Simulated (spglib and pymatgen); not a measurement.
# La(ZnP)$_{3}$ in P6₃/mmc

Space group P6₃/mmc (No. 194); a = b = 4.049 Å, c = 20.184 Å, α = β = 90.00°, γ = 120.00°

```csv
atom,site,symmetry,x,y,z
La,2a,-3m.,0.0000,0.0000,0.0000
Zn,2d,-6m2,0.6667,0.3333,0.2500
Zn,4f,3m.,0.3333,0.6667,0.1312
P,4f,3m.,0.6667,0.3333,0.0896
P,2c,-6m2,0.3333,0.6667,0.2500
```

The cell is strained by +2 % along [010]; perpendicular directions and fractional coordinates are kept.

Question: Give the symmetry of the changed crystal and its independent sites.

Answer: Orthorhombic, point group mmm (order 8, from 24), Pearson symbol oS28. (No energy is implied.) Sites in one of the equivalent settings:

Space group Cmcm (No. 63); a = 4.130 Å, b = 7.013 Å, c = 20.184 Å, α = 90.00°, β = 90.00°, γ = 90.00°

```
atom  site  symmetry       x       y       z
----  ----  --------  ------  ------  ------
La      4a     2/m..  0.0000  0.0000  0.0000
Zn      4c       m2m  0.0000  0.3333  0.2500
Zn      8f       m..  0.0000  0.6667  0.1312
P       8f       m..  0.0000  0.3333  0.0896
P       4c       m2m  0.0000  0.6667  0.2500
```

Structure: Materials Project mp-1211229, relaxed with DFT. Analysis: spglib and pymatgen, 0.01 Å.
